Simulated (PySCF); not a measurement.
C2Br2ClF, SMILES BrC(=C(Cl)F)Br. Geometry optimised at PBE0-D3(BJ)/def2-SVP. The structure was generated by enumeration, and PubChem lists no compound with its InChIKey, so it may never have been made.

Computed equilibrium geometry at PBE0-D3(BJ)/def2-SVP (PySCF confirms it by a frequency run) as bond lengths and angles, and its point group:
point group Cs.
Atoms: F1 C2 Cl3 C4 Br5 Br6. Bond lengths (Å): F1–C2 1.314, C2–Cl3 1.703, C2–C4 1.343, C4–Br5 1.869, C4–Br6 1.863. Angles (°): F1–C2–Cl3 113.5, F1–C2–C4 121.6, Cl3–C2–C4 124.9, C2–C4–Br5 119.8, C2–C4–Br6 122.6, Br5–C4–Br6 117.7.
Charge 0, spin multiplicity 1.
